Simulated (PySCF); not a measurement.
Gas-phase reaction: 2 InCl3.NH3 = 2 InHCl2 + N2 + 4 H + 2 Cl

Computed with PySCF and rigid-rotor harmonic-oscillator thermochemistry at 1 bar. † marks an energy on the PBE0/def2-TZVP geometry and frequencies; other levels use their own. Open shells (unrestricted): H (multiplicity 2), Cl (multiplicity 2, electronic degeneracy 6); the rest are closed-shell singlets. Spin-orbit splitting is ignored; it lowers the true energy and changes the entropy of Cl. B3LYP is the form with VWN-RPA correlation. In: scalar-relativistic def2 core potential, no spin-orbit coupling. Adducts (InCl3.NH3) have no counterpoise correction, and HF, PBE, BLYP, B3LYP and PBE0 lack dispersion. InCl3.NH3, InHCl2: computed as isolated molecules; such fragments, hydroxides, amides, oligomers or adducts are transient or little studied in the gas. The harmonic model lacks anharmonicity and excited electronic states, which grow with temperature; levels with a mode under 35 cm⁻¹ are left out. Soft modes under 120 cm⁻¹ make the harmonic entropy rough for InCl3.NH3, InHCl2.

ΔH° and ΔS° at 298 K: B3LYP/def2-TZVP† 1720 kJ, 797 J/K; M06-2X/def2-TZVP† 1813 kJ, 797 J/K; PBE/def2-SVP 1761 kJ, 797 J/K; PBE0/def2-QZVP† 1771 kJ, 797 J/K; PBE0/def2-SVP† 1783 kJ, 797 J/K.

**Question.** With the heat capacities included, give log10 K (1 bar) at 600, 800, 1000, 1400, 2000 K from B3LYP/def2-TZVP†, M06-2X/def2-TZVP†, PBE/def2-SVP, PBE0/def2-QZVP†, PBE0/def2-SVP†.

**Answer.** 
```
T (K)  B3LYP/def2-TZVP†  M06-2X/def2-TZVP†  PBE/def2-SVP  PBE0/def2-QZVP†  PBE0/def2-SVP†
-----  ----------------  -----------------  ------------  ---------------  --------------
600              -107.7             -115.8        -111.2           -112.1          -113.1
800               -70.0              -76.0         -72.6            -73.3           -74.1
1000              -47.3              -52.1         -49.4            -50.0           -50.6
1400              -21.3              -24.8         -22.9            -23.2           -23.7
2000               -1.9               -4.3          -3.0             -3.2            -3.5
```
